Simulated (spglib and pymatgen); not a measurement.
Total pair distribution g(r) of the ideal crystal, all pairs weighted alike, broadened by a Gaussian of σ = 0.08 Å:

(r (Å), g(r)): (2.2, 0.00); (2.3, 0.01); (2.4, 0.11); (2.5, 0.60); (2.6, 1.60); (2.7, 2.75); (2.8, 2.19); (2.9, 0.88); (3.0, 0.40); (3.1, 1.24); (3.2, 2.83); (3.3, 2.96); (3.4, 1.60); (3.5, 0.98); (3.6, 1.37); (3.7, 1.23); (3.8, 0.42); (3.9, 0.13); (4.0, 0.41); (4.1, 0.57); (4.2, 0.66); (4.3, 0.75); (4.4, 1.02); (4.5, 1.75); (4.6, 1.44); (4.7, 0.43); (4.8, 0.34); (4.9, 0.56); (5.0, 0.42); (5.1, 0.43); (5.2, 0.67); (5.3, 1.46); (5.4, 1.71); (5.5, 1.67); (5.6, 1.50); (5.7, 0.70); (5.8, 0.33); (5.9, 0.82); (6.0, 1.05)

Problem. To which candidate does the pair distribution belong?
(A) Pr3(CuSn)4, Immm (No. 71), a = 4.5927 Å, b = 7.0180 Å, c = 15.1250 Å, α = β = γ = 90.00°
(B) Sr(CuSn)2, C2/m (No. 12), a = 11.3039 Å, b = 4.3119 Å, c = 4.8225 Å, α = γ = 90.00°, β = 108.11°
(C) Pr(NiSn)2, I4/mmm (No. 139), a = b = 4.4314 Å, c = 10.4068 Å, α = β = γ = 90.00°
(D) PrMgSn, I4/mmm (No. 139), a = b = 4.5291 Å, c = 16.2971 Å, α = β = γ = 90.00°

Solution. A, Pr3(CuSn)4, Immm (No. 71), a = 4.5927 Å, b = 7.0180 Å, c = 15.1250 Å, α = β = γ = 90.00°

Other candidates: Pr(NiSn)2, DFT-relaxed, Materials Project mp-567909; PrMgSn, DFT-relaxed, Materials Project mp-1071863; Sr(CuSn)2, DFT-relaxed, Materials Project mp-1068891.

The structure is the DFT-relaxed one (GGA, GGA+U or r2SCAN) of Materials Project entry mp-975640. Worked out with spglib and pymatgen to 0.01 Å.
